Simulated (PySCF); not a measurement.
Gas-phase reaction: 2 SnO + O2 → 2 SnO2

Computed with PySCF and rigid-rotor harmonic-oscillator thermochemistry at 1 bar. † marks an energy on the PBE0/def2-TZVP geometry and frequencies; other levels use their own. MP2 freezes the core. Open shells (unrestricted): O2 (multiplicity 3); the rest are closed-shell singlets. Sn: scalar-relativistic def2 core potential, no spin-orbit coupling. SnO2: computed as isolated molecules; such fragments, hydroxides, amides, oligomers or adducts are transient or little studied in the gas. MP2 isn't extrapolated to the basis-set limit; its ΔH°(298 K) is 106.9 kJ in def2-SVP and -3.1 kJ in def2-TZVPP. The harmonic model lacks anharmonicity and excited electronic states, which grow with temperature; levels with a mode under 35 cm⁻¹ are left out.

```
level            ΔE electronic, kJ  ΔH°(298 K), kJ  ΔS°(298 K), J/K  ΔG°(2000 K), kJ
---------------  -----------------  --------------  ---------------  ---------------
BLYP/def2-TZVP†                 34              36             -157              325
HF/def2-TZVP†                  203             205             -157              494
MP2/def2-TZVPP†                 -5              -3             -157              286
PBE/def2-SVP                    94              96             -153              374
PBE0/def2-TZVP                  52              54             -157              343
LDA/def2-TZVP†                 -24             -22             -157              267
```
ΔH° is lowest at LDA/def2-TZVP† and highest at HF/def2-TZVP†. No reference value is set beside these.
